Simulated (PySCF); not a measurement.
Homolysis of single bonds, series Al F-H. Isolated molecules, 0 K electronic values unless said otherwise. Strings in code marks are SMILES.

All values below come from B3LYP-D3(BJ)/def2-TZVP // PBE0-D3(BJ)/def2-TZVP in PySCF. B3LYP has the VWN-RPA correlation part, as in Gaussian. 

```json
[
 {"species": "whole molecule (`[F][AlH][F]`)", "dipole moment (D)": "…"},
 {"species": "radical fragment (`[AlH][F]`)", "dipole moment (D)": "1.61"},
 {"species": "radical fragment (`[AlH2]`)", "dipole moment (D)": "0.50"},
 {"species": "whole molecule (`[AlH3]`)", "dipole moment (D)": "0.00"}
]
```

Q: Complete the blanks.

A: 
- whole molecule (`[F][AlH][F]`), dipole moment (D): 1.35
